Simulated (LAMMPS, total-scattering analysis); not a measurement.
# Cu81Zr19: neutron diffraction with isotope substitution

Two samples of Cu81Zr19 (Cu 80.7, Zr 19.3 atom %; 1850 K, zero pressure; ρ₀ = 0.0640 Å⁻³) differ only in the isotope of Cu: 65Cu (b = 10.204 fm) and 63Cu (b = 6.477 fm). Other lengths: Zr 7.16 fm. The data are simulated by classical molecular dynamics (LAMMPS) with the Finnis-Sinclair Cu-Zr potential (Mendelev, file CuZr_mm.eam.fs of the LAMMPS distribution). The average runs over 8.0 ps of 2400 atoms. It is a liquid; how it was made: 2400 atoms placed at random at 7.39 g/cm^3, melted at 2870 K for 8 ps, cooled at 200 K/ps. Whether this temperature lies above the real melting point isn't tested here; fast cooling can keep a melt undercooled. The partials come from the cell's reciprocal vectors below 4 Å⁻¹ and from g(r) above; absorption, incoherent and inelastic scattering are left out. F(Q) = Σ ci cj bi bj (Sij − 1), in barn per steradian and atom:

```csv
Q (Å⁻¹),65Cu,63Cu,difference
0.6,-0.738,-0.398,-0.340
0.9,-0.823,-0.407,-0.415
1.2,-0.825,-0.404,-0.421
1.5,-0.798,-0.396,-0.402
1.8,-0.777,-0.378,-0.399
2.1,-0.701,-0.317,-0.385
2.4,-0.299,-0.096,-0.203
2.7,0.710,0.378,0.332
3.0,0.866,0.387,0.480
3.3,0.222,0.063,0.159
3.6,-0.156,-0.096,-0.060
3.9,-0.289,-0.137,-0.153
4.2,-0.261,-0.112,-0.148
4.5,-0.122,-0.042,-0.080
4.8,0.043,0.033,0.009
5.1,0.092,0.046,0.046
5.4,0.096,0.040,0.056
5.7,0.088,0.034,0.054
6.0,0.017,0.000,0.017
6.3,-0.040,-0.022,-0.017
6.6,-0.050,-0.021,-0.029
6.9,-0.040,-0.014,-0.026
7.2,-0.014,-0.003,-0.011
7.5,0.010,0.007,0.003
7.8,0.025,0.011,0.014
8.1,0.018,0.006,0.011
8.4,0.003,-0.001,0.004
8.7,-0.003,-0.002,-0.001
9.0,-0.004,-0.002,-0.002
9.3,-0.004,-0.001,-0.003
9.6,-0.003,-0.001,-0.002
9.9,-0.004,-0.001,-0.003
10.2,0.006,0.003,0.003
10.5,0.003,0.001,0.002
10.8,0.001,0.000,0.001
```

The first difference in real space, ΔG(r), in barn (from the pair functions, so without the broadening of a finite Q range):

```
r (Å)  first difference G(r)
 1.86                 -0.479
 1.94                 -0.427
 2.02                 -0.325
 2.10                 -0.215
 2.18                 -0.058
 2.26                  0.115
 2.34                  0.312
 2.42                  0.461
 2.50                  0.553
 2.58                  0.580
 2.66                  0.553
 2.74                  0.459
 2.82                  0.344
 2.90                  0.236
 2.98                  0.119
 3.06                  0.029
 3.14                 -0.046
 3.22                 -0.103
 3.30                 -0.137
 3.38                 -0.171
 3.46                 -0.189
 3.54                 -0.195
 3.62                 -0.197
 3.70                 -0.187
 3.78                 -0.168
 3.86                 -0.147
 3.94                 -0.125
 4.02                 -0.084
 4.10                 -0.051
 4.18                 -0.012
 4.26                  0.023
 4.34                  0.052
 4.42                  0.067
 4.50                  0.077
 4.58                  0.086
 4.66                  0.093
 4.74                  0.088
 4.82                  0.089
 4.90                  0.088
 4.98                  0.075
 5.06                  0.055
```

**Question.** Which pairs survive in the difference, and what is the first shell of Cu?

Pairs without Cu cancel. ΔG(r) = Σ W [g(r) − 1] with W = 2 c(Cu) c(j) b(j) Δb, and c(Cu)² (b₁² − b₂²) for Cu–Cu: Cu–Cu 0.4046, Cu–Zr 0.0832 barn. At small r, ΔG → −ΣW = -0.488; in this finite cell the Cu–Cu term carries (N − 1)/N with N = 1936 atoms of Cu, which gives -0.488.

The first feature holds Cu–Cu (2.52 Å, 9.1 neighbours by the coordinates) and Cu–Zr (2.78 Å, 2.9 neighbours by the coordinates) together, so its area gives only their weighted sum.

Shells of Cu from the coordinates: Cu–Cu at 2.52 Å, 9.1 neighbours to 3.50 Å, a soft count; Cu–Zr at 2.78 Å, 2.9 neighbours to 3.90 Å, a soft count (first peaks with a usable minimum only).

Measured cost: 89 s on 1 thread of Intel Xeon 6975P-C (Granite Rapids), shared host (LAMMPS, dynamics of 14159 steps in all, Zr29Cu121, 2400 atoms).

[Logs are printed without paths, hosts, clocks, repeated set-up lines and the standing remarks that a program may print on its own settings, such as how far it seeks lower states.]
